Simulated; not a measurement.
The volume per atom in a series of structures.

Cell A: TiNi (CsCl type, Pm-3m), 2 atoms in the cell; spin state with PBE: no moments, k-point mesh 16×16×16 on the run's own vectors.
```
CELL_PARAMETERS angstrom
      3.01229     0.00000     0.00000
      0.00000     3.01229     0.00000
      0.00000     0.00000     3.01229
ATOMIC_POSITIONS crystal
  Ti 0.50000 0.50000 0.50000
  Ni 0.00000 0.00000 0.00000
```

Cell B: TiNi (P2₁/m), 4 atoms in the cell; this is a cell whose start was taken from, or built on, an entry of a structure database, and that this text hasn't matched to a measured one; spin state with PBE: no moments, k-point mesh 18×12×10 on the run's own vectors.
```xyz
4
Lattice="2.9368 0.0000 0.0014 0.0000 4.0221 0.0000 -1.2852 0.0000 4.6912" Properties=species:S:1:pos:R:3 pbc="T T T"
Ti     0.8461     3.0166     3.6897
Ti     0.8055     1.0055     1.0030
Ni     2.2885     3.0166     1.5511
Ni    -0.6368     1.0055     3.1415
```

Computed with an electronic-structure code (plane waves, PAW), its PAW set soft_1. Each column's cells are at rest at that level. The structures are the rest points that the relaxations reached, not proven lowest. The meshes named are those of the closing points.

Values (Å³):

```json
[
 {"system": "A", "PBE": "13.67", "r2SCAN (own geometry)": "13.36"},
 {"system": "B", "PBE": "13.85", "r2SCAN (own geometry)": "13.52"}
]
```

With PBE the value of B exceeds that of A by 0.18 Å³. With r2SCAN (own geometry) the value of B exceeds that of A by 0.16 Å³.

The program is a quantum-chemistry and plane-wave code.
